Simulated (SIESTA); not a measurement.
Worked example: self-consistent single point of Ca₂Si (Fm-3m, 3 atoms in the cell) in SIESTA.

Computed with SIESTA 5.4.2 with GGA PBEsol, numerical atomic orbitals TZP, PseudoDojo PBEsol standard norm-conserving potentials (rewritten from UPF to PSML).

```xyz
3
Lattice="0.0000 3.5852 3.5852 3.5852 0.0000 3.5852 3.5852 3.5852 0.0000" Properties=species:S:1:pos:R:3 pbc="T T T"
Ca     5.3779     5.3779     5.3779
Ca     1.7926     1.7926     1.7926
Si     0.0000     0.0000     0.0000
```

Reference input (self-consistent single point, DFT, GGA PBEsol, numerical atomic orbitals TZP, PseudoDojo PBEsol standard norm-conserving potentials (rewritten from UPF to PSML)): XC.functional = GGA; XC.authors = PBEsol; potentials = PseudoDojo PBEsol standard; PAO.BasisSize = TZP; PAO.EnergyShift = 0.005 Ry; MeshCutoff = 350 Ry; kgrid.MonkhorstPack = 8 8 8; OccupationFunction = FD; ElectronicTemperature = 10 K; MaxSCFIterations = 150; SCF.Mixer.Method = Broyden; SCF.Mixer.Weight = 0.25. This run's input differs from it in these lines:

```diff
@@ -29,5 +29,5 @@
 %block kgrid.MonkhorstPack
-    8   0   0  0.0
-    0   8   0  0.0
-    0   0   8  0.0
+    5   0   0  0.0
+    0   5   0  0.0
+    0   0   5  0.0
 %endblock kgrid.MonkhorstPack
```

Log, with long lists cut:

```
        iscf     Eharris(eV)        E_KS(eV)     FreeEng(eV)     dDmax    Ef(eV) dHmax(eV)
   scf:    1    -2201.338030    -2215.007245    -2215.007245  1.796835 -4.360579  4.436811
   scf:    2    -2217.068054    -2216.177051    -2216.177051  0.201118 -5.098097  1.737039
   scf:    3    -2216.534452    -2216.423685    -2216.423685  0.154869 -4.752800  0.501444
   scf:    4    -2216.433531    -2216.429262    -2216.429262  0.026020 -4.630395  0.011314
   scf:    5    -2216.429284    -2216.429277    -2216.429277  0.001241 -4.629634  0.002432
   scf:    6    -2216.429280    -2216.429278    -2216.429278  0.000364 -4.629553  0.001754
   scf:    7    -2216.429280    -2216.429279    -2216.429279  0.000270 -4.629475  0.001205
   scf:    8    -2216.429280    -2216.429280    -2216.429280  0.000186 -4.629526  0.000729
   scf:    9    -2216.429280    -2216.429280    -2216.429280  0.000122 -4.629472  0.000500
   scf:   10    -2216.429280    -2216.429280    -2216.429280  0.000082 -4.629344  0.000356
SCF Convergence by DM+H criterion
max |DM_out - DM_in|         :     0.0000816955
max |H_out - H_in|      (eV) :     0.0003555430
SCF cycle converged after 10 iterations

Using DM_out to compute the final energy and forces

siesta: E_KS(eV) =            -2216.4293

siesta: E_KS - E_eggbox =     -2216.4293

siesta: Atomic forces (eV/Ang):
     1    0.000003    0.000003    0.000003
     2   -0.000003   -0.000003   -0.000003
     3   -0.000000   -0.000000   -0.000000
   Tot   -0.000000   -0.000000   -0.000000
   Max    0.000003
   Res    0.000002    sqrt( Sum f_i^2 / 3N )
   Max    0.000003    constrained

Stress tensor Voigt[x,y,z,yz,xz,xy] (kbar):      -40.94      -40.94      -40.94       -0.02       -0.02       -0.02
(Free)E + p*V (eV/cell)    -2214.0740
Target enthalpy (eV/cell)    -2216.4293

   [... lines left out ...]
siesta: FreeEng =     -2216.429280
   [... lines left out ...]
siesta:    -0.025554   -0.000014   -0.000014
siesta:    -0.000014   -0.025554   -0.000014
siesta:    -0.000014   -0.000014   -0.025554

siesta: Cell volume =         92.168576 Ang**3

siesta: Pressure (static):
siesta:                Solid            Molecule  Units
siesta:           0.00027832          0.00027832  Ry/Bohr**3
siesta:           0.02555425          0.02555413  eV/Ang**3
siesta:          40.94241488         40.94222862  kBar
```

The run converged in 10 iterations. Against the reference run the free energy rises by 5.9 meV/atom, the pressure moves little (4.11 to 4.09 GPa) and the gap on the mesh goes from 0.514 to 0.779 eV.

The starting cell comes from a database of computed structures (which also holds hypothetical and non-ambient phases and stackings), without a prior relaxation at this level. Values carry the incompleteness of an atom-centred basis. The basis of the alkali or alkaline-earth atoms may lack their empty d shell, which can raise the gap. With a pressure of about 4 GPa the cell is away from its equilibrium volume at this level. Another mesh or the band path of this cell gives a smaller gap, so this value is not converged in the mesh.
